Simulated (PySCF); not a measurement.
Gas-phase reaction: B(OH)3 + 3 B2O2 + 2 BH3 = 3 B3O3H3

Method: PySCF energies (xtb for GFN2) plus ideal-gas RRHO corrections (1 bar). † marks an energy on the PBE0/def2-TZVP geometry and frequencies; other levels use their own. CCSD(T) freezes the core. All species are closed-shell singlets. CCSD(T) isn't extrapolated to the basis-set limit. Warning, large T1 diagnostic: B2O2 (CCSD(T)/def2-TZVPP†).

GFN2-xTB gives ΔH°(298 K) = -1205 kJ.

Task: What do HF/def2-TZVP†, CCSD(T)/def2-TZVPP†, PBE0/def2-QZVP† give?

Result: HF/def2-TZVP†: -1465 kJ; CCSD(T)/def2-TZVPP†: -1304 kJ; PBE0/def2-QZVP†: -1367 kJ. For scale, ΔH°(298 K) is -1205 kJ at this level, -1365 kJ at ωB97M-V/def2-TZVP†, and runs from -1522 to -1139 kJ over the 20 levels computed († marks an energy on the PBE0/def2-TZVP geometry).
